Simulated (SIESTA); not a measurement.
Input and output of a self-consistent single point for CdF2 (P1, 3 atoms in the cell) (SIESTA).

Computed with SIESTA 5.4.2 with GGA PBE, numerical atomic orbitals TZP, PseudoDojo PBE standard norm-conserving potentials (rewritten from UPF to PSML).

The change in words: atoms moved at random. Reference geometry:
```yaml
crystal:
  lattice:
    - [0.00000, 2.69500, 2.69500]
    - [2.69500, 0.00000, 2.69500]
    - [2.69500, 2.69500, 0.00000]
  atoms:
    - { symbol: Cd, position: [0.00000, 0.00000, 0.00000] }
    - { symbol: F, position: [0.25000, 0.25000, 0.25000] }
    - { symbol: F, position: [0.75000, 0.75000, 0.75000] }
```

Reference input (self-consistent single point, DFT, GGA PBE, numerical atomic orbitals TZP, PseudoDojo PBE standard norm-conserving potentials (rewritten from UPF to PSML)): XC.functional = GGA; XC.authors = PBE; potentials = PseudoDojo PBE standard; PAO.BasisSize = TZP; PAO.EnergyShift = 0.005 Ry; MeshCutoff = 350 Ry; kgrid.MonkhorstPack = 7 7 7; OccupationFunction = FD; ElectronicTemperature = 50 meV; MaxSCFIterations = 150; SCF.Mixer.Method = Pulay; SCF.Mixer.Weight = 0.2. This run's input differs from it in these lines:

```diff
@@ -18,5 +18,5 @@
 %block AtomicCoordinatesAndAtomicSpecies
-     0.000000000    0.000000000    0.000000000  1
-     1.347500000    1.347500000    1.347500000  2
-     4.042500000    4.042500000    4.042500000  2
+    -0.012706925   -0.010356885    0.028680190  1
+     1.333868690    1.317970885    1.339778825  2
+     4.068843625    4.082388695    4.021543680  2
 %endblock AtomicCoordinatesAndAtomicSpecies
```

Output, abridged:

```
        iscf     Eharris(eV)        E_KS(eV)     FreeEng(eV)     dDmax    Ef(eV) dHmax(eV)
   scf:    1    -6108.080161    -6111.093229    -6111.093229  1.375260 -5.353706  7.987804
   scf:    2    -6114.745691    -6113.138238    -6113.138238  0.216543 -5.292287  4.197409
   scf:    3    -6113.966686    -6113.767848    -6113.767848  0.205267 -5.261698  0.426773
   scf:    4    -6113.666081    -6113.740399    -6113.740399  0.076397 -5.566950  0.989819
   scf:    5    -6113.796294    -6113.772657    -6113.772657  0.028581 -5.487509  0.378841
   scf:    6    -6113.781126    -6113.778324    -6113.778324  0.015876 -5.421579  0.032084
   scf:    7    -6113.778363    -6113.778345    -6113.778345  0.000571 -5.417171  0.022820
   scf:    8    -6113.778372    -6113.778364    -6113.778364  0.000964 -5.415091  0.002555
   scf:    9    -6113.778364    -6113.778364    -6113.778364  0.000171 -5.413782  0.000152
   scf:   10    -6113.778364    -6113.778364    -6113.778364  0.000012 -5.413760  0.000046
SCF Convergence by DM+H criterion
max |DM_out - DM_in|         :     0.0000117230
max |H_out - H_in|      (eV) :     0.0000455722
SCF cycle converged after 10 iterations

Using DM_out to compute the final energy and forces

siesta: E_KS(eV) =            -6113.7784

siesta: E_KS - E_eggbox =     -6113.7784

siesta: Atomic forces (eV/Ang):
     1    0.070723    0.074711   -0.250272
     2    0.107629    0.218620    0.079448
     3   -0.176922   -0.289533    0.166508
   Tot    0.001430    0.003798   -0.004315
   Max    0.289533
   Res    0.176939    sqrt( Sum f_i^2 / 3N )
   Max    0.289533    constrained

Stress tensor Voigt[x,y,z,yz,xz,xy] (kbar):      -44.85      -45.62      -44.15       -4.98       -8.87        1.87
(Free)E + p*V (eV/cell)    -6112.6820
Target enthalpy (eV/cell)    -6113.7784

   [... lines left out ...]
siesta: FreeEng =     -6113.778364
   [... lines left out ...]
siesta:    -0.027990    0.001168   -0.005539
siesta:     0.001168   -0.028471   -0.003105
siesta:    -0.005539   -0.003105   -0.027554

siesta: Cell volume =         39.147705 Ang**3

siesta: Pressure (static):
siesta:                Solid            Molecule  Units
siesta:           0.00030501          0.00037035  Ry/Bohr**3
siesta:           0.02800499          0.03400436  eV/Ang**3
siesta:          44.86894800         54.48098382  kBar
```

The run converged in 10 iterations. Against the reference run the free energy goes up by 6.3 meV/atom, the pressure goes from 4.32 to 4.49 GPa, the largest force goes from 0.000 to 0.378 eV/Å and the gap on the mesh goes from 3.203 to 3.176 eV.

The starting cell has typed, rounded lattice constants, without a prior relaxation at this level. For this run, on top of that: atoms moved at random. Values carry the incompleteness of an atom-centred basis. With a pressure of about 4 GPa the cell is away from its equilibrium volume at this level.
